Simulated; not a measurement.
W(O)(S)(Cl)(SH) (ClHOS₂W), SMILES [S]=[W]([Cl])([SH])=[O], multiplicity 1.

Geometry: B3LYP-D3(BJ)/def2-SVP. The spin state was assumed, not searched. The structure was generated by enumeration; whether it is a known compound was not checked. The def2 effective core potentials stand for the cores of W; spin–orbit coupling is left out. One conformer was computed; it need not be the lowest.

Two levels are set side by side: PBE/def2-SVPD and CAM-B3LYP/def2-SVPD. Energy differences of separate SCF runs at the same geometry; the states with an electron removed or added have multiplicity 2 and 2. Differences are taken from unrounded values.

```csv
quantity,CAM-B3LYP
vertical ionisation energy (eV),10.10
vertical electron affinity (eV),2.06
vertical singlet–triplet gap (eV),2.66
```

Problem. What does PBE give, and how far is it from CAM-B3LYP? (An estimate is asked for; the answer gives what the named calculation found.)

Solution. 
```tsv
quantity	PBE	PBE minus CAM-B3LYP
vertical ionisation energy (eV)	9.78	-0.32
vertical electron affinity (eV)	1.53	-0.53
vertical singlet–triplet gap (eV)	2.89	0.23
```
